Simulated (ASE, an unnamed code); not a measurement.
# A ladder of settings on H-capped BAs nanowire along [111] (272 atoms)

Aim: see how far forces, energy and gap of H-capped BAs nanowire along [111] (272 atoms) move when the settings change, and what each change costs. A setting counts as converged where the r.m.s. difference of forces stays under 1 % of the r.m.s. force.

Main program and level: unnamed code; Kohn-Sham DFT, PBE, PAW (set soft_2), plane waves.

**1. The structure**

The cell holds 272 atoms: 76 B, 76 As and 120 H. Its edges and angles: a = 19.238 Å, b = 20.356 Å, c = 33.096 Å, α = 90.0°, β = 90.0°, γ = 90.0°. It derives from BAs (zinc-blende). Hexagon section of size parameter 3.53 Å cut from zinc-blende BAs (a = 4.777 Å) along [111], 4 periods, broken bonds capped with H, 10 Å of vacuum. Regions: wire, 152 atoms (76 B and 76 As); hydrogen, 120 atoms (120 H). Vacuum lies along a and b. The structure repeats along c.

Before any run, some limits are plain. Beside vacuum, support functions can miss their usual error bounds without a warning. Sampling is at Γ alone, for a cell whose periodic width is 33 Å.

**2. Plane-wave single point**

The first run fixes the reference, at a cutoff of 420 eV.

Contents of input.yaml:

```yaml
crystal:
  lattice:
    - [19.23785, 0.0, 0.0]
    - [0.0, 20.35582, 0.0]
    - [0.0, 0.0, 33.09603]
  atoms:
    - { symbol: B, position: [0.41212, 0.34698, 0.99961] }
    - { symbol: As, position: [0.4125, 0.3475, 0.0631] }
    - { symbol: B, position: [0.41091, 0.44448, 0.08273] }
    - { symbol: As, position: [0.41034, 0.44606, 0.1453] }
    - { symbol: B, position: [0.32436, 0.39798, 0.16624] }
    - { symbol: As, position: [0.32553, 0.3962, 0.22959] }
    - { symbol: B, position: [0.41216, 0.34827, 0.24921] }
    - { symbol: As, position: [0.41276, 0.34751, 0.31268] }
    - { symbol: B, position: [0.41173, 0.44458, 0.33356] }
    - { symbol: As, position: [0.41248, 0.44575, 0.39551] }
    - { symbol: B, position: [0.32261, 0.3969, 0.41763] }
    - { symbol: As, position: [0.32544, 0.39774, 0.4795] }
    - { symbol: B, position: [0.41163, 0.34834, 0.49998] }
    - { symbol: As, position: [0.41276, 0.34677, 0.56302] }
    - { symbol: B, position: [0.41162, 0.44295, 0.58289] }
    - { symbol: As, position: [0.41111, 0.44282, 0.6456] }
    - { symbol: B, position: [0.32275, 0.39726, 0.66689] }
    - { symbol: As, position: [0.32382, 0.39587, 0.72903] }
    - { symbol: B, position: [0.4111, 0.3472, 0.7501] }
    - { symbol: As, position: [0.41191, 0.34931, 0.81327] }
    - { symbol: B, position: [0.41386, 0.44647, 0.83227] }
    - { symbol: As, position: [0.41115, 0.44488, 0.89619] }
    - { symbol: B, position: [0.32391, 0.39824, 0.91525] }
    - { symbol: As, position: [0.32712, 0.39736, 0.97951] }
    - { symbol: B, position: [0.41314, 0.63548, 0.99994] }
    - { symbol: As, position: [0.41181, 0.63589, 0.0633] }
    - { symbol: B, position: [0.3244, 0.49329, 0.99995] }
    - { symbol: As, position: [0.32414, 0.49169, 0.06241] }
    - { symbol: B, position: [0.32662, 0.58789, 0.08455] }
    - { symbol: As, position: [0.32413, 0.58767, 0.14547] }
    - { symbol: B, position: [0.41133, 0.53838, 0.16619] }
    - { symbol: As, position: [0.41328, 0.53946, 0.2287] }
    [... 234 atom lines left out ...]
    - { symbol: H, position: [0.74014, 0.55463, 0.66262] }
    - { symbol: H, position: [0.72447, 0.51928, 0.73788] }
    - { symbol: H, position: [0.73989, 0.4561, 0.82742] }
    - { symbol: H, position: [0.72651, 0.61603, 0.8212] }
    - { symbol: H, position: [0.74064, 0.55216, 0.91111] }
    - { symbol: H, position: [0.67553, 0.65731, 0.9122] }
kpoints:
  mp_grid: { grid: [1, 1, 1] }
hamiltonian:
  xc: pbe
scf:
  occupations: { method: gaussian, width: 0.05 }
output:
  forces: true
  populations: true
  dos:
    method: { smearing: { sigma: 0.1 } }
    de: 0.1
    projected: { site_lists: { As: [As], B: [B], H: [H] } }
  eigenvalues: true
  write_density: true
  write_potential: true
  volumetric_format: npy
```

The run is started by

```bash
$ dft run input.yaml --threads 32 --pin off --max-ram 143360MiB --backend cuda --events-out ev --progress --plain --runs-dir out
```

Numbers of over 12 decimals in the logs are rounded to 6 here.

What it wrote:

```text
Engine: dft, aarch64-unknown-linux-gnu
Pseudopotentials: kind: paw
Pseudopotential: B, paw, valence charge 3, recommended cutoff 420 eV (normal), B.paw
Pseudopotential: As, paw, valence charge 15, recommended cutoff 420 eV (normal), As.paw
Pseudopotential: H, paw, valence charge 1, recommended cutoff 420 eV (normal), H.paw
Functional definition: PBE
  parameter kappa = 0.804
  parameter beta = 0.066725
  exchange = pbe_x(kappa = kappa, mu = beta*pi^2/3)
  correlation = pbe_c(beta = beta)
device memory: the entry about to start is reckoned to put 31.7 GiB on a device that reports 182.5 GiB free
GPU FFT provider: cuFFT
GPU libraries: cuBLAS 13.8.1, cuFFT 12.4.0, cuSOLVER 12.3.2
GPU matrix products: emulated (plane waves: as basis.precision tells), large ones in fixed point in workspaces of 1.00 GiB
Crystal: 272 atoms, lattice volume = 12960.479 Å³
Basis set: ecut = 420 eV, 253259 PW (Γ), exchange–correlation on 270×288×450 points (8 copies of the dense FFT grid, shifted against one another)
Bands: 1016, of which v1, the nominal top of the filled ones, is band 744 counted from 1 (743 counted from 0)
Symmetry: 1 space group operations
Space group: P1 (ITA 1), of the structure as read, at distance tolerance 2.3e-4 Å
k-points: 1
Non-local potential: B, projectors of the file, l = 0: 2, l = 1: 2, l = 2: 1
Non-local potential: As, projectors of the file, l = 0: 2, l = 1: 2, l = 2: 3, l = 3: 1
Non-local potential: H, projectors of the file, l = 0: 2, l = 1: 1
PAW form: soft (Blöchl's): semilocal exchange-correlation on the pseudo side does not see the compensation charge
PAW one-centre angular grid: B, 110 points (default); XC on 64 Gauss nodes
PAW one-centre angular grid: As, 590 points (default); XC on 64 Gauss nodes
PAW one-centre angular grid: H, 110 points (default); XC on 64 Gauss nodes
Initial density: superposition of atomic densities (neutral atoms: chi_scale 0, normalization atom), corrected by the library's trained network
Initial wavefunctions: pseudopotential atomic-orbital guess
GPU buffer pool allocated for 4374000 grid points (all kernels)
GPU transforms: local potential and band sums: pruned to the plane-wave sphere, on 135×144×225
Functional: x = pbe(κ = 0.804, μ = 0.219515), c = pbe(β = 0.066725)
SCF iter   1: F=—  HF=-382817.802635 eV  |F-HF|=—  |Δ(HF+E_count)|=         —  Δρ=2.19e-3  dr2=2.42e0  ethr=1.77e-3  ⟨swp⟩=6.0  Hψ=4263  notcnv=0  defer=153
preconditioner: auto → Resta (q_TF=auto, 1.902 Å⁻¹)  ε∞=1.7  [insulator: Δε(μ)=2.854 eV  Ē_g=10.579 eV  σ=0.050 eV  W_gap=1.00  n_scr=1502 (ndim 8)  ℏωp=8.8 eV  f_vac=0.728  D(μ)=0.00/eV (n_scr^D=0)  ε∞_Penn≈1.7  vacuum switching on, ρ_ref=8.1e-3 e/Å³]
SCF iter   2: F=—  HF=-382817.525650 eV  |F-HF|=—  |Δ(HF+E_count)|=   2.77e-1  Δρ=1.02e-3  dr2=7.23e-1  ethr=1.63e-4  ⟨swp⟩=3.0  Hψ=1388  notcnv=0  defer=254
SCF iter   3: F=—  HF=-382817.423782 eV  |F-HF|=—  |Δ(HF+E_count)|=   1.02e-1  Δρ=5.61e-4  dr2=5.86e-2  ethr=4.86e-5  ⟨swp⟩=4.0  Hψ=1038  notcnv=0  defer=254
SCF iter   4: F=—  HF=-382817.443455 eV  |F-HF|=—  |Δ(HF+E_count)|=   1.97e-2  Δρ=1.51e-4  dr2=4.65e-3  ethr=3.94e-6  ⟨swp⟩=2.0  Hψ=1050  notcnv=0  defer=254
SCF iter   5: F=—  HF=-382817.447577 eV  |F-HF|=—  |Δ(HF+E_count)|=   4.12e-3  Δρ=4.12e-5  dr2=3.68e-4  ethr=3.13e-7  ⟨swp⟩=2.0  Hψ=1126  notcnv=0  defer=254
SCF iter   6: F=—  HF=-382817.445798 eV  |F-HF|=—  |Δ(HF+E_count)|=   1.78e-3  Δρ=1.64e-5  dr2=8.37e-5  ethr=2.47e-8  ⟨swp⟩=2.0  Hψ=1050  notcnv=0  defer=254
SCF iter   7: F=—  HF=-382817.451411 eV  |F-HF|=—  |Δ(HF+E_count)|=   5.61e-3  Δρ=6.72e-6  dr2=1.19e-5  ethr=5.62e-9  ⟨swp⟩=2.0  Hψ=1244  notcnv=0  defer=254
SCF iter   8: F=—  HF=-382817.451420 eV  |F-HF|=—  |Δ(HF+E_count)|=   9.42e-6  Δρ=2.55e-6  dr2=1.20e-6  ethr=8.02e-10  ⟨swp⟩=2.0  Hψ=1050  notcnv=0  defer=254
SCF iter   9: F=—  HF=-382817.451422 eV  |F-HF|=—  |Δ(HF+E_count)|=   2.10e-6  Δρ=9.68e-7  dr2=1.46e-7  ethr=8.06e-11  ⟨swp⟩=2.0  Hψ=1126  notcnv=0  defer=254
SCF iter  10: F=-382817.451422 eV  HF=-382817.451422 eV  |F-HF|=9.90e-10  |Δ(HF+E_count)|=   3.22e-7  Δρ=3.66e-7  dr2=3.60e-8  ethr=6.72e-12  ⟨swp⟩=30.0  Hψ=10976  notcnv=0
SCF 1 converged in 10 iterations: F = -382817.451422 eV  dr2 = 3.60e-8
  greatest PAW one-centre occupation: 0.999 electrons in one spin orbital (limit 2), on the As atom at site 53 (counted from 0), in its partial waves of l = 2
WARN: The output density's exchange-correlation potential varies sharply where the density is thin. Do not read a vacuum level from v_tot or v_xc, or from such a field of the output density. On a cell that repeats whose density bears no net charge and no dipole along the vacuum's axis use v_es (v_loc + v_h of the components); [...]
SCF converged after 10 iterations
Free energy (F): -382817.451422 eV
Harris-Foulkes:  -382817.451422 eV  (|F-HF|=9.90e-10)
Internal energy: -382817.451422 eV  (E = F + TS)
E sigma→0 (E₀):  -382817.451422 eV
Fermi energy:    -0.803939 eV
--- Per-component energies (eV) ---
  E_band       = -34079.009573
  E_kinetic    = 13142.705721
  E_local      = -1055640.970203  (includes V_loc(G=0)·N_el)
  E_nonlocal   = -49794.869072
  E_hartree    = 525660.077799
  E_xc         = -9498.132608
  E_vxc        = -10261.330344  (∫ρ·V_xc dr)
  E_paw        = -145635.810633  (= ΣΔE_a)
  E_vpaw       = 17155.424889  (= ΣTr[D̂ρ^β])
  E_aug_tail   = -0.149964  (compensation charges beyond the density's cutoff)
  E_ewald      = 338949.697539
  E_smearing   = -0.000000  (= −TS)
  E_closure    = 0.000000  (closes the sum)
  Σ components = -382817.451422   (vs F -382817.451422, Δ=0.00e0)
--- Forces (eV/Å), atoms counted from 1 ---
[... 272 lines of forces left out ...]
  max |Σ_I F_I| component: 7.92e-5 eV/Å
--- Band table (eV) ---
[... left out ...]
--- Löwdin populations: 272 sites ---
  site symbol       q [e]
[... 272 lines, one an atom, left out ...]
  spilling = 0.004847 (of n_electrons = 1488.000000)
```

It took 8.2 s on 1 × NVIDIA GB200 with 32 threads of Arm Neoverse V2, shared host; peak memory 3.6 GiB.

That memory is the host's; the program planned up to 31.7 GiB on the GPU. Forces of this run were stored rounded, and per-atom blocks of the log weren't kept.

The program notes that the exchange-correlation potential is rough where the density is thin.

The run gave:

```yaml
free_energy: -382817.4514 eV
free_energy_per_atom: -1407.4171 eV/atom
scf_cycles: 10
r_m_s_force_component: 0.5316 eV/Å
longest_force: 2.52 eV/Å
fermi_energy: -0.8039 eV
spacing_of_highest_filled_and_lowest_empty_level: 2.886 eV
spilling_of_the_projection: 0.004847
```

The r.m.s. force component of 0.53 eV/Å sets the scale for the differences below.

**3. Cutoff 250 eV**

The basis is cut, and this run measures the price in accuracy. It goes from 420 to 250 eV.

input.yaml, the sections that differ from step 2:

```yaml
output:
  forces: true
  populations: true
  dos:
    method: { smearing: { sigma: 0.08 } }
    de: 0.1
    projected: { site_lists: { As: [As], B: [B], H: [H] } }
  eigenvalues: true
basis:
  ecutwfc: "250 eV"
# crystal, kpoints, hamiltonian, scf: as in step 2
```

What it wrote:

```text
Warning: basis.ecutwfc = 250 eV is below the records' recommended 420 eV, and the density's cutoff is lower with it unless basis.ecutrho_ratio is high enough to keep the records' density cutoff: compare with a run at a higher cutoff
[...]
GPU FFT provider: cuFFT
GPU libraries: cuBLAS 13.8.1, cuFFT 12.4.0, cuSOLVER 12.3.2
[...]
Crystal: 272 atoms, lattice volume = 12960.479 Å³
Basis set: ecut = 250 eV, 116281 PW (Γ), exchange–correlation on 200×216×360 points (8 copies of the dense FFT grid, shifted against one another)
Bands: 1016, of which v1, the nominal top of the filled ones, is band 744 counted from 1 (743 counted from 0)
Symmetry: 1 space group operations
[...]
k-points: 1
[...]
GPU buffer pool allocated for 1944000 grid points (all kernels)
[...]
SCF iter   1: F=—  HF=-382751.334272 eV  |F-HF|=—  |Δ(HF+E_count)|=         —  Δρ=3.52e-3  dr2=2.49e0  ethr=1.77e-3  ⟨swp⟩=6.0  Hψ=4201  notcnv=0  defer=141
[...]
SCF iter  10: F=-382745.532477 eV  HF=-382745.532477 eV  |F-HF|=1.64e-8  |Δ(HF+E_count)|=   7.38e-7  Δρ=5.93e-7  dr2=7.45e-8  ethr=6.72e-12  ⟨swp⟩=23.0  Hψ=6205  notcnv=0
SCF 1 converged in 10 iterations: F = -382745.532477 eV  dr2 = 7.45e-8
[...]
SCF converged after 10 iterations
Free energy (F): -382745.532477 eV
[...]
Internal energy: -382745.532477 eV  (E = F + TS)
E sigma→0 (E₀):  -382745.532477 eV
Fermi energy:    -0.799046 eV
[...]
--- Forces (eV/Å), atoms counted from 1 ---
[... 272 lines of forces left out ...]
  max |Σ_I F_I| component: 1.34e-4 eV/Å
--- Band table (eV) ---
[... left out ...]
--- Löwdin populations: 272 sites ---
  site symbol       q [e]
[... 272 lines, one an atom, left out ...]
  spilling = 0.004866 (of n_electrons = 1488.000000)
```

It took 4.4 s on 1 × NVIDIA GB200 with 32 threads; peak memory 2.2 GiB.

That memory is the host's; the program planned up to 16 GiB on the GPU.

The program notes that the cutoff lies under the one recommended for these potentials.

Forces differ from the reference by 74 meV/Å r.m.s., 14 % of their size, far over a tolerance of 1 %; the energy by +264 meV/atom and the gap by +0.017 eV. The setting is coarser than the default on purpose.

**4. Spin polarised**

Spin is switched on, but no starting moments are typed.

input.yaml, the sections that differ from step 3:

```yaml
scf:
  occupations: { method: gaussian, width: 0.05 }
  lower_state_search: "off"
output:
  forces: true
  populations: true
  dos:
    method: { smearing: { sigma: 0.1 } }
    de: 0.1
    projected: { site_lists: { As: [As], B: [B], H: [H] } }
  eigenvalues: true
magnetization:
  spin_polarized: true
# crystal, kpoints, hamiltonian: as in step 3
# basis: removed
```

What it wrote:

```text
[...]
Crystal: 272 atoms, lattice volume = 12960.479 Å³
Basis set: ecut = 420 eV, 253259 PW (Γ), exchange–correlation on 270×288×450 points (8 copies of the dense FFT grid, shifted against one another)
Bands: 1016, of which v1, the nominal top of the filled ones, is band 744 counted from 1 (743 counted from 0)
Symmetry: 1 space group operations
[...]
k-points: 1
[...]
SCF iter   1: F=—  HF=-382926.193146 eV  |F-HF|=—  |Δ(HF+E_count)|=         —  Δρ=2.16e-2 (↑2.16e-2 ↓2.16e-2)  dr2=3.21e2  dr2_m=0.00e0  M=0.000 μB ∫|m|=0.000 μB  β_m=0.30  ethr=3.10e-3  ⟨swp⟩=7.0  Hψ=8322  notcnv=0  defer=143
[...]
spin=Collinear: Resta preconditioning applied to the charge; magnetization (m = ρ↑ − ρ↓) channel mixes plain (no charge-response kernel on spin).
SCF iter   2: F=—  HF=-382846.481922 eV  |F-HF|=—  |Δ(HF+E_count)|=    7.97e1  Δρ=1.26e-2 (↑1.26e-2 ↓1.26e-2)  dr2=8.70e1  dr2_m=0.00e0  M=0.000 μB ∫|m|=0.000 μB  β_m=0.45  ethr=3.10e-3  ⟨swp⟩=3.0  Hψ=1512  notcnv=0  defer=257
[...]
SCF iter   4: F=—  HF=-382814.592736 eV  |F-HF|=—  |Δ(HF+E_count)|=    3.89e0  Δρ=8.53e-4 (↑7.72e-4 ↓8.53e-4)  dr2=7.87e-1  dr2_m=1.04e-2  M=2.000 μB ∫|m|=2.007 μB  ethr=3.52e-4  ⟨swp⟩=4.0  Hψ=1084  notcnv=0  defer=259
[...]
SCF iter   8: F=—  HF=-382817.442223 eV  |F-HF|=—  |Δ(HF+E_count)|=   2.30e-2  Δρ=1.21e-4 (↑1.21e-4 ↓1.21e-4)  dr2=5.77e-3  dr2_m=0.00e0  M=0.000 μB ∫|m|=0.000 μB  β_m=0.67  ethr=9.85e-6  ⟨swp⟩=3.0  Hψ=1029  notcnv=0  defer=255
SCF iter   9: F=—  HF=-382817.445806 eV  |F-HF|=—  |Δ(HF+E_count)|=   3.58e-3  Δρ=2.49e-5 (↑2.49e-5 ↓2.49e-5)  dr2=1.25e-3  dr2_m=0.00e0  M=0.000 μB ∫|m|=0.000 μB  β_m=0.54  ethr=3.88e-7  ⟨swp⟩=2.0  Hψ=1125  notcnv=0  defer=255
[...]
SCF 1 converged in 14 iterations: F = -382817.451422 eV  dr2 = 1.16e-8
[...]
SCF converged after 14 iterations
[...]
Free energy (F): -382817.451422 eV
[...]
Internal energy: -382817.451422 eV  (E = F + TS)
E sigma→0 (E₀):  -382817.451422 eV
Fermi energy:    -0.803948 eV
[...]
Σ components = -382817.451422   (vs F -382817.451422, Δ=0.00e0)
--- Forces (eV/Å), atoms counted from 1 ---
[... 272 lines of forces left out ...]
  max |Σ_I F_I| component: 6.37e-5 eV/Å
--- Band table (eV) ---
[... left out ...]
--- Löwdin populations: 272 sites ---
  site symbol       q [e]    m [muB]
[... 272 lines, one an atom, left out ...]
  spilling = 0.004847 (of n_electrons = 1488.000000)
```

Elapsed: 8.5 s, on 1 × NVIDIA GB200 with 32 threads; peak memory 3.6 GiB.

That memory is the host's.

The program notes that spin was on with no starting moments.

Keys that differ from the reference: magnetization.spin_polarized = true and scf.lower_state_search = "off".

Forces differ from the reference by 0.005 meV/Å r.m.s., 0.001 % of their size. The run ended on the unpolarised solution; from a start without moments that doesn't show that none is preferred.

Read from the output:

| Quantity | Value |
| --- | --- |
| free energy | -382817.4514 eV |
| free energy per atom | -1407.4171 eV/atom |
| SCF cycles | 14 |
| r.m.s. force component | 0.5316 eV/Å |
| longest force | 2.52 eV/Å |
| Fermi energy | -0.8039 eV |
| gap (highest filled to lowest empty level) | 2.886 eV |
| spilling of the projection | 0.004847 |

Length of the force by element:

| element | coordination | atoms | mean length of the force (eV/Å) | spread | least | most |
| --- | --- | --- | --- | --- | --- | --- |
| As | all | 76 | 1.03 | 0.437 | 0.136 | 2.52 |
| B | all | 76 | 0.917 | 0.405 | 0.191 | 2.35 |
| H | all | 120 | 0.586 | 0.388 | 0.0706 | 2.02 |

Löwdin charges by element (they lack the spilled electrons, 0.027 e an atom on average):

| element | coordination | atoms | mean charge (e) | spread | least | most |
| --- | --- | --- | --- | --- | --- | --- |
| As | all | 76 | 0.618 | 0.0134 | 0.584 | 0.652 |
| B | all | 76 | -0.597 | 0.015 | -0.637 | -0.568 |
| H | all | 120 | 0.0465 | 0.0246 | -0.0092 | 0.101 |

By region:

| region | atoms | mean length of the force (eV/Å) |
| --- | --- | --- |
| wire | 152 | 0.973 |
| hydrogen | 120 | 0.586 |

States in the cell by windows of 1 eV, zero at the Fermi level; some projections on atomic orbitals stand beside the total:

| from (eV) | to (eV) | total up | total down | As p | B p | B s | As s |
| --- | --- | --- | --- | --- | --- | --- | --- |
| -14 | -13 | 27.0 | 27.0 | 2.9 | 8.3 | 7.1 | 30.2 |
| -13 | -12 | 31.4 | 31.4 | 2.4 | 13.0 | 5.0 | 37.4 |
| -12 | -11 | 1.6 | 1.6 | 0.1 | 0.7 | 0.2 | 2.0 |
| -11 | -10 | 0.0 | 0.0 | 0.0 | 0.0 | 0.0 | 0.0 |
| -10 | -9 | 1.4 | 1.4 | 1.1 | 0.2 | 0.9 | 0.0 |
| -9 | -8 | 49.6 | 49.6 | 39.1 | 7.4 | 31.4 | 3.4 |
| -8 | -7 | 22.5 | 22.5 | 16.2 | 5.7 | 6.8 | 3.1 |
| -7 | -6 | 29.3 | 29.3 | 24.7 | 13.1 | 2.7 | 1.3 |
| -6 | -5 | 41.8 | 41.8 | 33.2 | 27.4 | 2.6 | 2.0 |
| -5 | -4 | 54.1 | 54.1 | 39.8 | 44.4 | 2.4 | 2.1 |
| -4 | -3 | 45.1 | 45.1 | 35.9 | 40.7 | 1.1 | 0.7 |
| -3 | -2 | 39.0 | 39.0 | 31.8 | 35.9 | 0.7 | 0.5 |
| -2 | -1 | 5.1 | 5.1 | 4.3 | 4.6 | 0.1 | 0.1 |
| -1 | 1 | 0.0 | 0.0 | 0.0 | 0.0 | 0.0 | 0.0 |
| 1 | 2 | 21.3 | 21.3 | 8.6 | 8.3 | 4.0 | 5.5 |
| 2 | 3 | 55.9 | 55.9 | 21.2 | 25.5 | 9.5 | 12.8 |
| 3 | 4 | 80.8 | 80.8 | 32.4 | 28.2 | 12.4 | 8.2 |

Between -26 and -14 eV lie 32 more states.

The stored curve holds about 728 of the 1488 electrons; the rest, give or take the few that broadening carries across the Fermi level, lie in deeper levels below its range.

Not all projections were asked for or kept, so they needn't add up to the total.

The levels nearest the highest filled one (over half full), pooled over k-points and spins:

| level less the highest filled one (eV) | occupation |
| --- | --- |
| -0.447 | 1 |
| -0.447 | 1 |
| -0.441 | 1 |
| -0.441 | 1 |
| 0 | 1 |
| 0 | 1 |
| 2.89 | 0 |
| 2.89 | 0 |
| 2.90 | 0 |
| 2.90 | 0 |
| 2.92 | 0 |
| 2.92 | 0 |

(Continued in part 2 of 3.)

[Logs are printed without paths, hosts, clocks, repeated set-up lines and the standing remarks that a program may print on its own settings, such as how far it seeks lower states.]

[Hosts, paths, dates, database ids (printed as entryN), source tags and the programs' standing remarks are cut or masked in the printed files.]
